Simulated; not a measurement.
Planning a run of the program on ZnInGaO4 (R3m). The input:

```yaml
crystal:
  lattice:
    - [1.6803268679, 0.9701371695, 8.713405462]
    - [-1.6803268679, 0.9701371695, 8.713405462]
    - [0.0, -1.940274339, 8.713405462]
  atoms:
    - { symbol: Zn, position: [0.218382, 0.218382, 0.218382] }
    - { symbol: In, position: [0.002768, 0.002768, 0.002768] }
    - { symbol: Ga, position: [0.787034, 0.787034, 0.787034] }
    - { symbol: O, position: [0.295143, 0.295143, 0.295143] }
    - { symbol: O, position: [0.711358, 0.711358, 0.711358] }
    - { symbol: O, position: [0.121717, 0.121717, 0.121717] }
    - { symbol: O, position: [0.863599, 0.863599, 0.863599] }
kpoints:
  mp_grid: { grid: [6, 6, 6] }
hamiltonian:
  xc: pbe
  pseudopotentials: { kind: paw, paw: { folder: soft_1 } }
scf:
  occupations: { method: fixed }
gw:
  n_empty_bands: 313
  ecut_chi: 138
  qp_bands: [v2, c2]
  qp_kpoints: band_edges
  screening: { model: contour_deformation }
```

```sh
dft run input.yaml --threads 2 --pin off --max-ram 73728MiB --backend cuda --events-out ev --progress --plain --runs-dir out --devices 1 --max-vram 13GiB
```

Q: Estimate wall time and host memory on 1 × NVIDIA H100 80GB HBM3 (shared by 6 runs) with 2 threads of AMD EPYC 7R13 (Zen 3), shared host.

It took 6.7 min; on shared hardware allow 3.3 min to 13 min. Peak host memory was 2.2 GiB. The sizes that set the cost: 1667 plane waves a state, 32 irreducible k points, 344 bands summed, 323 plane waves in the screening and 12 SCF cycles.

The screening grows as filled bands × empty bands × pairs of k points, times the square of the screening basis for the matrix.

[Paths, hosts, dates, memory and timing lines, banners, echoed tables and standing remarks are left out of the program output.]

[Logs are printed without paths, hosts, clocks, repeated set-up lines and the standing remarks that a program may print on its own settings, such as how far it seeks lower states.]

[Runs of the session that timed out or met a known fault of the program may be left out.]

[Cells called generated may have been cut or substituted from an entry of the Crystallography Open Database or the Materials Project.]

[Hosts, paths, dates, database ids (printed as entryN), source tags and the programs' standing remarks are cut or masked in the printed files.]
